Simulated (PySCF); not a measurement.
Gas-phase reaction: 2 InH3 + 4 NH + 3 Cl2 = 2 InCl3.NH3 + 2 NH2

Energies from PySCF, thermal terms from the rigid-rotor harmonic-oscillator model, ideal gas at 1 bar. † marks an energy on the PBE0/def2-TZVP geometry and frequencies; other levels use their own. MP2 freezes the core. Open shells (unrestricted): NH (multiplicity 3), NH2 (multiplicity 2); the rest are closed-shell singlets. In: scalar-relativistic def2 core potential, no spin-orbit coupling. Adducts (InCl3.NH3) have no counterpoise correction, and HF, PBE, BLYP, B3LYP and PBE0 lack dispersion. InH3, InCl3.NH3: computed as isolated molecules; such fragments, hydroxides, amides, oligomers or adducts are transient or little studied in the gas. MP2 isn't extrapolated to the basis-set limit.

ωB97X-V/def2-TZVP† gives ΔH°(298 K) = -2527 kJ.

Question: What do MP2/def2-TZVPP†, BLYP/def2-TZVP†, PBE/def2-SVP give?

Answer: MP2/def2-TZVPP†: -2638 kJ; BLYP/def2-TZVP†: -2359 kJ; PBE/def2-SVP: -2558 kJ. For scale, ΔH°(298 K) is -2527 kJ at this level, -2509 kJ at ωB97M-V/def2-TZVP†, and runs from -2736 to -2056 kJ over the 16 levels computed.
